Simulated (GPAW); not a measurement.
# 1T-GeClI monolayer: work function by functional and basis

Aim: the work function of both faces of 1T-GeClI monolayer, and its spread over functionals and bases. Where a layer proves gapped, the work function hangs on where the smearing puts the Fermi level, and the band edges take its place.

Calculated with GPAW 26.7.0; GPAW, PAW setups; layer in a repeated cell with vacuum, relaxation of atoms and in-plane cell, in the first sound run; inputs show where later runs differ.

**1. The starting structure**

The cell holds 3 atoms: 1 I, 1 Ge and 1 Cl. Its edges and angles: a = 3.684 Å, b = 3.684 Å, c = 18.301 Å, α = 90.0°, β = 90.0°, γ = 120.0°. Vacuum lies along c.

**2. Relaxing the atoms**

Forces are removed first; all later runs use this geometry.

Input file run.py:

```python
import json
import numpy as np
from ase import Atoms
from ase.filters import FrechetCellFilter
from ase.optimize import BFGS
from gpaw import GPAW, PW

slab = Atoms(
    ['I', 'Ge', 'Cl'],
    positions=[
        [1.84214, 1.06356, 8.00000],
        [0.00000, 0.00000, 9.40637],
        [-0.00000, 2.12711, 10.30080]],
    cell=[[3.68427, 0.0, 0.0], [-1.84214, 3.19067, 0.0], [0.0, 0.0, 18.3008]],
    pbc=[True, True, True])

slab.calc = GPAW(mode=PW(600), xc='PBE', kpts={'size': (9, 9, 1), 'gamma': True},
                 occupations={'name': 'fermi-dirac', 'width': 0.05}, nbands='200%',
                 convergence={'density': 1e-05}, maxiter=200,
                 symmetry={'tolerance': 1e-3}, txt='slab.txt')
result = {}
# The in-plane cell is free; stress needs a cell that repeats along all three vectors
path = []
opt = BFGS(FrechetCellFilter(slab, mask=[1, 1, 0, 0, 0, 1]), maxstep=0.2)
opt.attach(lambda: path.append((slab.get_potential_energy(), slab.positions.tolist(), slab.get_forces().tolist())))
result['relaxed'] = bool(opt.run(fmax=0.02, steps=45))
result['path'] = path
result['cell'] = slab.cell.tolist()
print('in-plane lattice', slab.cell.cellpar().round(4)[[0, 1, 5]])
energy = slab.get_potential_energy()
fermi = slab.calc.get_fermi_level()
v = slab.calc.get_electrostatic_potential().mean((0, 1)) - fermi
n = slab.calc.get_pseudo_density().mean((0, 1))
L = slab.cell[2, 2]
z = np.arange(len(v)) * L / len(v)
low, high = slab.positions[:, 2].min(), slab.positions[:, 2].max()
below, above = np.interp([low - 5.8, high + 5.8], z, v)
slopes = [np.interp(x, z, np.gradient(v, z)) for x in (low - 5.8, high + 5.8)]
eps = np.array([[slab.calc.get_eigenvalues(k, s) for k in range(len(slab.calc.get_ibz_k_points()))]
                for s in range(slab.calc.get_number_of_spins())]) - fermi
top, bottom = eps[eps < 0].max(), eps[eps > 0].min()
dipole = slab.get_dipole_moment()[2]
print(f'energy {energy:.4f} eV, Fermi level {fermi:.4f} eV, dipole {dipole:.5f} e A')
print(f'potential 5.8 A off the faces, from the Fermi level: lower {below:.4f} eV, upper {above:.4f} eV')
print(f'slope of the potential there: lower {slopes[0]:.5f}, upper {slopes[1]:.5f} eV/A')
print(f'nearest levels on the mesh: {top:.4f} and {bottom:.4f} eV')
print('magnetic moment', round(slab.get_magnetic_moment(), 3))
result.update(energy=energy, fermi=fermi, dipole=dipole, below=below, above=above, slopes=slopes, edges=[top, bottom],
              z=z.tolist(), v=v.tolist(), n=n.tolist(), positions=slab.positions.tolist(),
              forces=slab.get_forces(apply_constraint=False).tolist(), moments=slab.get_magnetic_moments().tolist())
json.dump(result, open('result.json', 'w'))
```

The run is started by

```
OMP_NUM_THREADS=1 OPENBLAS_NUM_THREADS=1 python run.py
```

Output:

```text
Step          Energy          fmax
BFGS:    0       -5.953942        6.197234
BFGS:    1       -7.476753        3.989894
BFGS:    2       -9.135860        1.392249
BFGS:    3       -9.405750        0.660099
BFGS:    4       -9.450615        0.347689
BFGS:    5       -9.455921        0.292094
BFGS:    6       -9.459916        0.201080
BFGS:    7       -9.464204        0.147625
BFGS:    8       -9.466085        0.110641
BFGS:    9       -9.466827        0.115747
BFGS:   10       -9.467569        0.134906
BFGS:   11       -9.468878        0.136358
BFGS:   12       -9.470562        0.098798
BFGS:   13       -9.471673        0.037826
BFGS:   14       -9.472023        0.010783
in-plane lattice [  4.1226   4.1226 120.0001]
energy -9.4720 eV, Fermi level -1.9757 eV, dipole -0.07555 e A
potential 5.8 A off the faces, from the Fermi level: lower 4.9306 eV, upper 5.1110 eV
slope of the potential there: lower -0.05129, upper -0.05111 eV/A
nearest levels on the mesh: -1.5417 and 1.0542 eV
magnetic moment 0.0
```

Run time: 7.9 min. Hardware: 1 thread of Arm Neoverse V2, shared host; peak memory 0.4 GiB.

This step gave:

| Item | Value |
| --- | --- |
| dipole along the normal | -0.07555 e·Å |
| levels nearest the Fermi level on the mesh | -1.542, 1.054 eV from the Fermi level |

The electrostatic potential energy of an electron (without an applied field's), less the Fermi level, planar mean by z:

```csv
z (Å),"electrostatic potential energy of an electron (without an applied field's), less the Fermi level, planar mean (eV)"
0.0,5.02
0.5,5.00
1.0,4.97
1.5,4.94
2.0,4.92
2.5,4.89
3.0,4.87
3.5,4.84
4.0,4.81
4.5,4.78
5.0,4.74
5.5,4.62
6.0,4.20
6.5,2.41
7.0,-4.25
7.5,-14.7
8.0,-8.06
8.5,-1.65
9.0,-5.26
9.5,-9.58
10.0,-3.55
10.5,-7.55
11.0,-5.71
11.5,2.84
12.0,4.86
12.5,5.22
13.0,5.27
13.5,5.26
14.0,5.24
14.5,5.22
15.0,5.19
15.5,5.16
16.0,5.14
16.5,5.11
17.0,5.09
17.5,5.06
18.0,5.04
```

Table of pseudo valence density, planar mean by z:

```csv
z (Å),"pseudo valence density, planar mean (e/Å³)"
0.00,0
0.52,0
1.05,0
1.39,0
1.92,0
2.44,0
2.96,3.2e-6
3.49,1.3e-5
3.83,3.8e-5
4.36,1.8e-4
4.88,8.8e-4
5.40,0.00425
5.93,0.0204
6.45,0.0888
6.80,0.197
7.32,0.198
7.84,0.230
8.37,0.249
8.89,0.219
9.24,0.0738
9.76,0.226
10.28,0.358
10.81,0.314
11.33,0.221
11.68,0.0851
12.20,0.0150
12.72,0.00261
13.25,4.7e-4
13.77,8.7e-5
14.29,1.5e-5
14.64,4.3e-6
15.16,1.8e-6
15.69,-4.8e-7
16.21,6.1e-7
16.73,-4.4e-7
17.08,-3.8e-7
17.60,0
18.13,0
```

The relaxation lowered the energy of the cell by 3.52 eV (energies extrapolated to zero smearing; the optimiser's log prints free energies). The largest force left on a free atom is 0.0058 eV/Å.

**3. Plane waves, PBE**

With the geometry fixed, the planar mean of the potential gives the vacuum level on each side.

This step: GPAW, PAW setups; slab in vacuum (GPAW 26.7.0).

The cell differs from the one that the last finished run ended in (c 18.301 → 19.177 Å).

Edit run.py of step 2 so:

```diff
@@ -3,4 +3,2 @@
 from ase import Atoms
-from ase.filters import FrechetCellFilter
-from ase.optimize import BFGS
 from gpaw import GPAW, PW
@@ -10,21 +8,14 @@
     positions=[
-        [1.84214, 1.06356, 8.00000],
-        [0.00000, 0.00000, 9.40637],
-        [-0.00000, 2.12711, 10.30080]],
-    cell=[[3.68427, 0.0, 0.0], [-1.84214, 3.19067, 0.0], [0.0, 0.0, 18.3008]],
-    pbc=[True, True, True])
+        [2.06129, 1.19009, 8.00000],
+        [0.00000, -0.00000, 9.83776],
+        [0.00000, 2.38016, 11.17703]],
+    cell=[[4.12257, 0.0, 0.0], [-2.06129, 3.57025, 0.0], [0.0, 0.0, 19.177]],
+    pbc=[True, True, False])
 
-slab.calc = GPAW(mode=PW(600), xc='PBE', kpts={'size': (9, 9, 1), 'gamma': True},
+slab.calc = GPAW(mode=PW(400), xc='PBE', kpts={'size': (9, 9, 1), 'gamma': True},
                  occupations={'name': 'fermi-dirac', 'width': 0.05}, nbands='200%',
                  convergence={'density': 1e-05}, maxiter=200,
+                 poissonsolver={'dipolelayer': 'xy'},
                  symmetry={'tolerance': 1e-3}, txt='slab.txt')
 result = {}
-# The in-plane cell is free; stress needs a cell that repeats along all three vectors
-path = []
-opt = BFGS(FrechetCellFilter(slab, mask=[1, 1, 0, 0, 0, 1]), maxstep=0.2)
-opt.attach(lambda: path.append((slab.get_potential_energy(), slab.positions.tolist(), slab.get_forces().tolist())))
-result['relaxed'] = bool(opt.run(fmax=0.02, steps=45))
-result['path'] = path
-result['cell'] = slab.cell.tolist()
-print('in-plane lattice', slab.cell.cellpar().round(4)[[0, 1, 5]])
 energy = slab.get_potential_energy()
```

Output:

```text
energy -9.4381 eV, Fermi level -2.0649 eV, dipole -0.05523 e A
potential 5.8 A off the faces, from the Fermi level: lower 4.6304 eV, upper 5.3182 eV
slope of the potential there: lower -0.00011, upper 0.00012 eV/A
nearest levels on the mesh: -1.6019 and 0.9956 eV
magnetic moment 0.0
```

Run time: 15 s. Hardware: 1 thread; peak memory 0.22 GiB.

Numbers from this step:

| Item | Value |
| --- | --- |
| dipole along the normal | -0.05523 e·Å |
| levels nearest the Fermi level on the mesh | -1.602, 0.9956 eV from the Fermi level |
| upper work function | 5.318 eV |
| lower work function | 4.630 eV |
| upper ionisation energy | 6.920 eV |

Table of electrostatic potential energy of an electron (without an applied field's), less the Fermi level, planar mean by z:

```csv
z (Å),"electrostatic potential energy of an electron (without an applied field's), less the Fermi level, planar mean (eV)"
0.0,4.97
0.5,4.63
1.0,4.63
1.5,4.63
2.0,4.63
2.5,4.63
3.0,4.63
3.5,4.63
4.0,4.63
4.5,4.63
5.0,4.62
5.5,4.60
6.0,4.49
6.5,4.00
7.0,1.87
7.5,-5.77
8.0,-15.1
8.5,-6.76
9.0,-1.67
9.5,-6.33
10.0,-8.97
10.5,-3.40
11.0,-8.65
11.5,-4.19
12.0,3.26
12.5,4.93
13.0,5.24
13.5,5.30
14.0,5.31
14.5,5.32
15.0,5.32
15.5,5.32
16.0,5.32
16.5,5.32
17.0,5.32
17.5,5.32
18.0,5.32
18.5,5.32
19.0,5.15
```

The pseudo valence density, planar mean by z:

```csv
z (Å),"pseudo valence density, planar mean (e/Å³)"
0.00,1.3e-6
0.64,-1.3e-6
1.28,1.3e-6
1.92,-1.2e-6
2.56,1.5e-6
3.20,4.6e-7
3.84,1.2e-5
4.47,7.2e-5
5.33,9.3e-4
5.97,0.00629
6.61,0.0415
7.24,0.201
7.88,0.145
8.52,0.292
9.16,0.216
9.80,0.0190
10.44,0.304
11.08,0.331
11.72,0.243
12.36,0.0382
13.00,0.00442
13.64,5.3e-4
14.49,3.3e-5
15.13,3.2e-6
15.77,1.6e-6
16.41,-1.1e-6
17.05,1.2e-6
17.69,-1.2e-6
18.32,1.3e-6
18.96,-1.3e-6
```

The layer is gapped, so the Fermi level lies somewhere inside the gap, set by smearing and numerics, and these work functions are no property of the material; the band edges below the vacuum level are. The potential is flat to 1.2e-4 eV/Å where it is read, so the vacuum is wide enough.

**4. Self-consistent run: xc = "LDA"**

The same geometry under LDA, to see how far the functional moves the levels against the vacuum.

Edit run.py of step 3 so:

```diff
@@ -14,3 +14,3 @@
 
-slab.calc = GPAW(mode=PW(400), xc='PBE', kpts={'size': (9, 9, 1), 'gamma': True},
+slab.calc = GPAW(mode=PW(400), xc='LDA', kpts={'size': (9, 9, 1), 'gamma': True},
                  occupations={'name': 'fermi-dirac', 'width': 0.05}, nbands='200%',
```

Output:

```text
energy -10.8270 eV, Fermi level -2.4094 eV, dipole -0.05434 e A
potential 5.8 A off the faces, from the Fermi level: lower 4.9659 eV, upper 5.6427 eV
slope of the potential there: lower -0.00011, upper 0.00012 eV/A
nearest levels on the mesh: -1.5181 and 0.9578 eV
magnetic moment 0.0
```

Run time: 15 s. Hardware: 1 thread; peak memory 0.22 GiB.

Numbers from this step:

- dipole along the normal: -0.05434 e·Å
- levels nearest the Fermi level on the mesh: -1.518, 0.9578 eV from the Fermi level
- upper work function: 5.643 eV
- lower work function: 4.966 eV
- upper ionisation energy: 7.161 eV

Electrostatic potential energy of an electron (without an applied field's), less the Fermi level, planar mean against z:

```csv
z (Å),"electrostatic potential energy of an electron (without an applied field's), less the Fermi level, planar mean (eV)"
0.0,5.30
0.5,4.97
1.0,4.97
1.5,4.97
2.0,4.97
2.5,4.97
3.0,4.97
3.5,4.97
4.0,4.97
4.5,4.96
5.0,4.96
5.5,4.93
6.0,4.83
6.5,4.34
7.0,2.21
7.5,-5.41
8.0,-14.7
8.5,-6.36
9.0,-1.25
9.5,-5.89
10.0,-8.54
10.5,-3.00
11.0,-8.30
11.5,-3.87
12.0,3.57
12.5,5.26
13.0,5.57
13.5,5.63
14.0,5.64
14.5,5.64
15.0,5.64
15.5,5.64
16.0,5.64
16.5,5.64
17.0,5.64
17.5,5.64
18.0,5.64
18.5,5.64
19.0,5.47
```

Table of pseudo valence density, planar mean by z:

z (Å), pseudo valence density, planar mean (e/Å³) and a bar from the least value:
```
     0.00      0.000 
     0.43      0.000 
     1.07      0.000 
     1.49      0.000 
     2.13      0.000 
     2.56      0.000 
     2.98      0.000 
     3.62      0.000 
     4.05      0.000 
     4.69      0.000 
     5.11      0.000 
     5.54      0.002 
     6.18      0.012 #
     6.61      0.041 ###
     7.24      0.201 ################
     7.67      0.234 ###################
     8.10      0.144 ############
     8.74      0.262 #####################
     9.16      0.216 ##################
     9.80      0.019 ##
    10.23      0.243 ####################
    10.87      0.369 ##############################
    11.29      0.317 ##########################
    11.72      0.241 ####################
    12.36      0.038 ###
    12.78      0.009 #
    13.42      0.001 
    13.85      0.000 
    14.28      0.000 
    14.92      0.000 
    15.34      0.000 
    15.98      0.000 
    16.41      0.000 
    16.83      0.000 
    17.47      0.000 
    17.90      0.000 
    18.54      0.000 
    18.96      0.000
```

Force by atom:

```csv
atom,x (eV/Å),y (eV/Å),z (eV/Å),size
I1,0.000,0.000,0.389,0.389
Ge2,0.000,0.000,-0.001,0.001
Cl3,0.000,0.000,-0.388,0.388
```

The highest filled level lies 1.52 eV under the Fermi level, so the ionisation energy from the upper face is 5.643 + 1.52 = 7.161 eV, against 6.920 eV in the base run.

**5. OptPBE vdW: xc = "optPBE-vdW"**

The same geometry under optPBE-vdW, to see how far the functional moves the levels against the vacuum (the van der Waals functionals take revPBE setups).

Edit run.py of step 4 so:

```diff
@@ -14,3 +14,3 @@
 
-slab.calc = GPAW(mode=PW(400), xc='LDA', kpts={'size': (9, 9, 1), 'gamma': True},
+slab.calc = GPAW(mode=PW(400), xc='optPBE-vdW', kpts={'size': (9, 9, 1), 'gamma': True},
                  occupations={'name': 'fermi-dirac', 'width': 0.05}, nbands='200%',
```

Output:

```text
energy -41.5058 eV, Fermi level -2.1733 eV, dipole -0.05458 e A
potential 5.8 A off the faces, from the Fermi level: lower 4.7904 eV, upper 5.4700 eV
slope of the potential there: lower -0.00011, upper 0.00012 eV/A
nearest levels on the mesh: -1.6617 and 0.9839 eV
magnetic moment 0.0
```

Run time: 25 s. Hardware: 1 thread; peak memory 0.41 GiB.

This step gave:

```yaml
dipole_along_the_normal: -0.05458 e·Å
levels_nearest_the_fermi_level_on_the_mesh: -1.662, 0.9839 eV from the Fermi level
upper_work_function: 5.470 eV
lower_work_function: 4.790 eV
upper_ionisation_energy: 7.132 eV
```

Electrostatic potential energy of an electron (without an applied field's), less the Fermi level, planar mean against z:

```csv
z (Å),"electrostatic potential energy of an electron (without an applied field's), less the Fermi level, planar mean (eV)"
0,5.13
1,4.79
2,4.79
3,4.79
4,4.79
5,4.78
6,4.62
7,1.93
8,-15.1
9,-1.72
10,-9.02
11,-8.64
12,3.34
13,5.38
14,5.47
15,5.47
16,5.47
17,5.47
18,5.47
19,5.30
```

The highest filled level lies 1.66 eV under the Fermi level, so the ionisation energy from the upper face is 5.470 + 1.66 = 7.132 eV, against 6.920 eV in the base run.

**6. Self-consistent run: xc = "revPBE"**

The same geometry under revPBE, to see how far the functional moves the levels against the vacuum.

Edit run.py of step 5 so:

```diff
@@ -14,3 +14,3 @@
 
-slab.calc = GPAW(mode=PW(400), xc='optPBE-vdW', kpts={'size': (9, 9, 1), 'gamma': True},
+slab.calc = GPAW(mode=PW(400), xc='revPBE', kpts={'size': (9, 9, 1), 'gamma': True},
                  occupations={'name': 'fermi-dirac', 'width': 0.05}, nbands='200%',
```

Output:

```text
energy -8.7374 eV, Fermi level -1.9153 eV, dipole -0.05502 e A
potential 5.8 A off the faces, from the Fermi level: lower 4.4788 eV, upper 5.1639 eV
slope of the potential there: lower -0.00011, upper 0.00012 eV/A
nearest levels on the mesh: -1.6603 and 0.9961 eV
magnetic moment 0.0
```

The job ended after 16 s (1 thread; peak memory 0.23 GiB).

This step gave:

```yaml
dipole_along_the_normal: -0.05502 e·Å
levels_nearest_the_fermi_level_on_the_mesh: -1.660, 0.9961 eV from the Fermi level
upper_work_function: 5.164 eV
lower_work_function: 4.479 eV
upper_ionisation_energy: 6.824 eV
```

Table of electrostatic potential energy of an electron (without an applied field's), less the Fermi level, planar mean by z:

```csv
z (Å),"electrostatic potential energy of an electron (without an applied field's), less the Fermi level, planar mean (eV)"
0.0,4.82
0.5,4.48
1.0,4.48
1.5,4.48
2.0,4.48
2.5,4.48
3.0,4.48
3.5,4.48
4.0,4.48
4.5,4.48
5.0,4.47
5.5,4.45
6.0,4.34
6.5,3.86
7.0,1.73
7.5,-5.90
8.0,-15.2
8.5,-6.89
9.0,-1.81
9.5,-6.49
10.0,-9.13
10.5,-3.55
11.0,-8.79
11.5,-4.33
12.0,3.11
12.5,4.78
13.0,5.09
13.5,5.15
14.0,5.16
14.5,5.16
15.0,5.16
15.5,5.16
16.0,5.16
16.5,5.16
17.0,5.16
17.5,5.16
18.0,5.16
18.5,5.16
19.0,4.99
```

The highest filled level lies 1.66 eV under the Fermi level, so the ionisation energy from the upper face is 5.164 + 1.66 = 6.824 eV, against 6.920 eV in the base run.

**7. Self-consistent run: xc = "RPBE"**

The same geometry under RPBE, to see how far the functional moves the levels against the vacuum.

Edit run.py of step 6 so:

```diff
@@ -14,3 +14,3 @@
 
-slab.calc = GPAW(mode=PW(400), xc='revPBE', kpts={'size': (9, 9, 1), 'gamma': True},
+slab.calc = GPAW(mode=PW(400), xc='RPBE', kpts={'size': (9, 9, 1), 'gamma': True},
                  occupations={'name': 'fermi-dirac', 'width': 0.05}, nbands='200%',
```

Output:

```text
energy -8.6759 eV, Fermi level -1.9049 eV, dipole -0.05538 e A
potential 5.8 A off the faces, from the Fermi level: lower 4.4754 eV, upper 5.1649 eV
slope of the potential there: lower -0.00011, upper 0.00012 eV/A
nearest levels on the mesh: -1.6630 and 1.0063 eV
magnetic moment 0.0
```

Run time: 17 s. Hardware: 1 thread; peak memory 0.23 GiB.

This step gave:

- dipole along the normal: -0.05538 e·Å
- levels nearest the Fermi level on the mesh: -1.663, 1.006 eV from the Fermi level
- upper work function: 5.165 eV
- lower work function: 4.475 eV
- upper ionisation energy: 6.828 eV

The electrostatic potential energy of an electron (without an applied field's), less the Fermi level, planar mean by z:

z (Å), electrostatic potential energy of an electron (without an applied field's), less the Fermi level, planar mean (eV) and a bar from the least value:
```
      0.0        4.8 #############################
      0.5        4.5 #############################
      1.0        4.5 #############################
      1.5        4.5 #############################
      2.0        4.5 #############################
      2.5        4.5 #############################
      3.0        4.5 #############################
      3.5        4.5 #############################
      4.0        4.5 #############################
      4.5        4.5 #############################
      5.0        4.5 #############################
      5.5        4.4 #############################
      6.0        4.3 #############################
      6.5        3.8 ############################
      7.0        1.7 #########################
      7.5       -5.9 ##############
      8.0      -15.2 
      8.5       -6.9 ############
      9.0       -1.8 ####################
      9.5       -6.5 #############
     10.0       -9.2 #########
     10.5       -3.6 #################
     11.0       -8.8 #########
     11.5       -4.4 ################
     12.0        3.1 ###########################
     12.5        4.8 #############################
     13.0        5.1 ##############################
     13.5        5.1 ##############################
     14.0        5.2 ##############################
     14.5        5.2 ##############################
     15.0        5.2 ##############################
     15.5        5.2 ##############################
     16.0        5.2 ##############################
     16.5        5.2 ##############################
     17.0        5.2 ##############################
     17.5        5.2 ##############################
     18.0        5.2 ##############################
     18.5        5.2 ##############################
     19.0        5.0 ##############################
```

The highest filled level lies 1.66 eV under the Fermi level, so the ionisation energy from the upper face is 5.165 + 1.66 = 6.828 eV, against 6.920 eV in the base run.

(Part 1 of 2 ends here.)

[Logs are printed without paths, hosts, clocks, repeated set-up lines and the standing remarks that a program may print on its own settings, such as how far it seeks lower states.]

[Hosts, paths, dates, database ids (printed as entryN), source tags and the programs' standing remarks are cut or masked in the printed files.]
